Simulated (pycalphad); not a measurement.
Computed with pycalphad from the COST 507 light-alloy database (1999), at 1 atm. The database dates from 1999; later assessments differ in places, in temperatures and in the compounds included. Phase fractions are per mole of atoms.

Q: Give the equilibrium state of Zn-89.8Sn (wt.%) at 420 K.

A: BCT_A5, fraction 0.833, with 99.76 Sn wt.%; HCP_ZN, fraction 0.167, with 0.03 Sn wt.%.

Q: Give the equilibrium state of Zn-89.8Sn (wt.%) at 480 K.

A: 
```
T = 480.00 K, P = 101325 Pa, N = 1 mol of atoms
G = -25236 J/mol, H = 13445 J/mol, S = 80.58 J/(mol K)  (SER reference)
chemical potentials (J/mol): Zn -21194, Sn -26070
phase             fraction      x(Zn)      x(Sn)
LIQUID              0.9736     0.1486     0.8514
HCP_ZN              0.0264     0.9995   0.000538
```

HCP_ZN is hcp (Zn); BCT_A5 is bct (Sn).
